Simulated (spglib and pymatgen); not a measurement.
**Ho2Si3Pd: one structure**

```yaml
crystal:
  lattice:
    - [8.20805, 0.00000, 0.00000]
    - [-4.10403, 7.10838, 0.00000]
    - [0.00000, 0.00000, 7.82592]
  atoms:
    - { symbol: Ho, position: [0.02465, 0.51233, 0.75000] }
    - { symbol: Ho, position: [0.97535, 0.48767, 0.25000] }
    - { symbol: Ho, position: [0.51233, 0.02465, 0.25000] }
    - { symbol: Ho, position: [0.48767, 0.97535, 0.75000] }
    - { symbol: Ho, position: [0.48767, 0.51233, 0.75000] }
    - { symbol: Ho, position: [0.51233, 0.48767, 0.25000] }
    - { symbol: Ho, position: [0.00000, 0.00000, 0.75000] }
    - { symbol: Ho, position: [0.00000, 0.00000, 0.25000] }
    - { symbol: Si, position: [0.33109, 0.16555, 0.50350] }
    - { symbol: Si, position: [0.66891, 0.83445, 0.49650] }
    - { symbol: Si, position: [0.16555, 0.33109, 0.00350] }
    - { symbol: Si, position: [0.83445, 0.66891, 0.99650] }
    - { symbol: Si, position: [0.83445, 0.16555, 0.50350] }
    - { symbol: Si, position: [0.16555, 0.83445, 0.49650] }
    - { symbol: Si, position: [0.66891, 0.83445, 0.00350] }
    - { symbol: Si, position: [0.33109, 0.16555, 0.99650] }
    - { symbol: Si, position: [0.83445, 0.66891, 0.50350] }
    - { symbol: Si, position: [0.16555, 0.33109, 0.49650] }
    - { symbol: Si, position: [0.16555, 0.83445, 0.00350] }
    - { symbol: Si, position: [0.83445, 0.16555, 0.99650] }
    - { symbol: Pd, position: [0.66667, 0.33333, 0.54418] }
    - { symbol: Pd, position: [0.33333, 0.66667, 0.45582] }
    - { symbol: Pd, position: [0.33333, 0.66667, 0.04418] }
    - { symbol: Pd, position: [0.66667, 0.33333, 0.95582] }
```

Task: Compute the reciprocal basis b1, b2, b3 (a_i·b_j = 2π δ_ij).

Result: rows in 1/Å:
```
0.7655  0.4420  0.0000
0.0000  0.8839  0.0000
0.0000  0.0000  0.8029
```

Zone volume 0.5432 Å⁻³.

Task: Reduce the Γ-centred 6×6×6 Monkhorst–Pack mesh by symmetry and time reversal: how many points are left?

Result: 28 of 216.

Structure: Materials Project mp-1212362, relaxed with DFT. By spglib and pymatgen, symprec 0.01 Å.
